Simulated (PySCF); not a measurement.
Computed IR spectrum (relative IR intensity) of a molecule C₂H₅BF₂O. Geometry optimised at r2SCAN-D4/def2-SVP. Other conformers were not sampled. These are r2SCAN-D4/def2-SVP in PySCF 2.14.0 values and carry that method's errors. No scaling factor is applied to the harmonic values.

ν (cm⁻¹): 71 (vw), 398 (vw), 472 (w), 550 (w), 884 (w), 1010 (w), 1180 (m), 1211 (vs), 1234 (w), 1253 (m), 1423 (s), 1440 (m), 1447 (vs), 1456 (vw), 1464 (w), 1494 (w), 2916 (m), 2943 (m), 2955 (m), 3019 (m), 3142 (w) (against the strongest line: vs over 80 %, s over 45 %, m over 15 %, w over 4 %, vw less)

### Question
Which molecule gave these data?
A. COCB(F)F
B. OCCB(F)F
C. COB(F)CF
D. C[C@H](O)B(F)F

### Answer
A, COCB(F)F
